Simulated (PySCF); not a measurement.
Gas-phase reaction: 2 Si2H6 ⇌ 2 Si2H5 + H2

Computed with PySCF and rigid-rotor harmonic-oscillator thermochemistry at 1 bar. † marks an energy on the PBE0/def2-TZVP geometry and frequencies; other levels use their own. MP2 and CCSD(T) freeze the core. 6-31G* has spherical d functions here. Open shells (unrestricted): Si2H5 (multiplicity 2); the rest are closed-shell singlets. B3LYP is the form with VWN-RPA correlation. Si2H5: computed as isolated molecules; such fragments, hydroxides, amides, oligomers or adducts are transient or little studied in the gas. MP2 isn't extrapolated to the basis-set limit; its ΔH°(298 K) is 298.9 kJ in def2-SVP and 305.3 kJ in def2-TZVPP. CCSD(T) isn't extrapolated to the basis-set limit; its ΔH°(298 K) is 299.6 kJ in def2-SVP and 304.1 kJ in def2-TZVPP. The harmonic model lacks anharmonicity and excited electronic states, which grow with temperature; levels with a mode under 35 cm⁻¹ are left out. Internal rotation in Si2H6, Si2H5 is treated as a harmonic vibration of one conformer, which makes the entropy rough.

ΔH° and ΔS° at 298 K: B3LYP/def2-TZVP† 294 kJ, 166 J/K; CCSD(T)/def2-TZVPP† 304 kJ, 166 J/K; HF/6-31G* 251 kJ, 166 J/K; M06-2X/def2-TZVP† 292 kJ, 166 J/K; MP2/def2-TZVPP† 305 kJ, 166 J/K.

Q: With the heat capacities included, give log10 K (1 bar) at 500, 600, 1200, 1600, 2500 K from B3LYP/def2-TZVP†, CCSD(T)/def2-TZVPP†, HF/6-31G*, M06-2X/def2-TZVP†, MP2/def2-TZVPP†.

A: 
```
T (K)  B3LYP/def2-TZVP†  CCSD(T)/def2-TZVPP†  HF/6-31G*  M06-2X/def2-TZVP†  MP2/def2-TZVPP†
-----  ----------------  -------------------  ---------  -----------------  ---------------
500               -22.0                -23.0      -17.4              -21.7            -23.1
600               -16.8                -17.6      -12.9              -16.6            -17.7
1200               -3.8                 -4.2       -1.8               -3.7             -4.3
1600               -0.6                 -0.9        0.9               -0.5             -1.0
2500                2.8                  2.6        3.8                2.8              2.5
```
